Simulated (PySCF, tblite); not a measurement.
Breaking a bond: NaH, singlet.

Computed with: GFN2-xTB, 300 K electronic temperature (tblite); UCCSD(T) = PySCF 2.14.0 with CCSD(T) on UHF/cc-pVDZ, 1 core orbital frozen.

Energies relative to the lowest point of each curve near equilibrium, in mEh; the last columns give the difference from UCCSD(T):

```tsv
R / Å	GFN2-xTB	UCCSD(T)	GFN2-xTB − UCCSD(T)
1.40	4.1	40.1	-35.9
1.51	0.1	21.5	-21.5
1.62	0.0	10.0	-10.0
1.68	1.0	6.0	-5.0
1.78	3.6	1.8	1.8
1.85	5.9	0.4	5.5
1.89	7.3	0.0	7.3
1.96	9.8	0.0	9.8
2.02	12.1	0.6	11.5
2.10	15.2	2.0	13.2
2.21	19.3	4.9	14.4
2.32	22.6	8.5	14.2
2.54	31.0	16.8	14.2
2.82	42.6	27.8	14.8
3.13	55.0	38.8	16.1
3.43	65.9	47.3	18.6
3.79	77.5	54.4	23.2
4.19	88.3	58.7	29.6
4.64	97.8	61.0	36.8
5.16	—	62.1	—
5.74	—	62.5	—
6.62	—	62.6	—
7.64	—	62.6	—
```

GFN2-xTB is furthest from UCCSD(T) at 4.64 (36.8 mEh, above); its mean absolute difference over the points is 16.0 mEh.

Dashes: no converged value, or the column stops at the first point that the program doubted or that broke a chosen test of continuity, which isn't proof of a fault.

The unrestricted determinant behind UCCSD(T) is spin-contaminated at 2.32 to 7.64 Å (<S²> up to 1.0, against 0.00 for a pure singlet).
